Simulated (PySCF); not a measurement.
Cartesian coordinates (Å):
SMILES: [SiH3][Ga][SiH3]
```xyz
9

Si    -2.1867    -0.0378     0.1613
Ga    -0.0787    -0.1369    -1.0457
Si     2.1855     0.0338    -0.1782
H     -3.0701     0.9787    -0.4742
H     -2.8531    -1.3633     0.0195
H     -2.1020     0.2763     1.6164
H      2.3230     0.0720     1.3059
H      2.7847     1.2851    -0.7229
H      2.9975    -1.1080    -0.6821
```
Charge 0, spin multiplicity 2.

**Question.** Predict the highest occupied spin orbital, total energy and dipole moment from r2SCAN-D4/def2-TZVP (PySCF).

**Answer.** 
```yaml
highest_occupied_spin_orbital: -4.73 eV
total_energy: -2507.3503 Ha
dipole_moment: 0.17 D
```
